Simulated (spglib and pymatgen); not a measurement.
## Dy(SiPt)$_{2}$ in I4/mmm

Space group I4/mmm (No. 139); a = b = 4.194 Å, c = 9.870 Å, α = β = γ = 90.00°

```
atom  site  symmetry       x       y       z
----  ----  --------  ------  ------  ------
Dy      2a     4/mmm  0.0000  0.0000  0.0000
Si      4e       4mm  0.0000  0.0000  0.3823
Pt      4d      -4m2  0.0000  0.5000  0.2500
```

### Question
List all atoms of the conventional cell.

### Answer
10 atoms, in fractional coordinates:

```
atom       x       y       z
----  ------  ------  ------
Dy    0.0000  0.0000  0.0000
Dy    0.5000  0.5000  0.5000
Si    0.0000  0.0000  0.3823
Si    0.0000  0.0000  0.6177
Si    0.5000  0.5000  0.1177
Si    0.5000  0.5000  0.8823
Pt    0.0000  0.5000  0.2500
Pt    0.0000  0.5000  0.7500
Pt    0.5000  0.0000  0.2500
Pt    0.5000  0.0000  0.7500
```

Coordinates from mp-3148 of the Materials Project (computed, not measured). Worked out with spglib and pymatgen to 0.01 Å.
